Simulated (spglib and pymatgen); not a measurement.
The cell below is in an arbitrary setting: basis, origin, orientation and order of atoms are not standard.

```cif
data_CoSi3Tb
_chemical_formula_sum 'Co1 Si3 Tb1'
_space_group_name_H-M_alt 'P 1'
_space_group_IT_number 1
_cell_length_a 5.53895
_cell_length_b 5.53895
_cell_length_c 5.71318
_cell_angle_alpha 58.954
_cell_angle_beta 90.000
_cell_angle_gamma 42.775
loop_
_space_group_symop_operation_xyz
  'x, y, z'
loop_
_atom_site_label
_atom_site_type_symbol
_atom_site_fract_x
_atom_site_fract_y
_atom_site_fract_z
_atom_site_occupancy
Co1 Co 0.51246 0.83276 0.31749 1
Si1 Si 0.01246 0.53580 0.21597 1
Si2 Si 0.51246 0.36930 0.54922 1
Si3 Si 0.01246 0.53580 0.71597 1
Tb1 Tb 0.51246 0.51994 0.97390 1
```

Task: Determine the space group and list the independent atoms.

Result: Tetragonal, point group 4mm, Pearson symbol tI10; the primitive cell holds 5 atoms. Sites, in one of the equivalent choices of origin:

Space group I4mm (No. 107); a = 4.0398 Å, b = 4.0398 Å, c = 9.4910 Å, α = 90.00°, β = 90.00°, γ = 90.00°

```json
[
 {"atom": "Tb", "site": "2a", "symmetry": "4mm", "x": "0.0000", "y": "0.0000", "z": "0.0036"},
 {"atom": "Co", "site": "2a", "symmetry": "4mm", "x": "0.0000", "y": "0.0000", "z": "0.6600"},
 {"atom": "Si", "site": "2a", "symmetry": "4mm", "x": "0.0000", "y": "0.0000", "z": "0.4283"},
 {"atom": "Si", "site": "4b", "symmetry": "2mm.", "x": "0.0000", "y": "0.5000", "z": "0.2615"}
]
```

Structure: Materials Project mp-1069044, relaxed with DFT. Analysis: spglib and pymatgen, 0.01 Å.
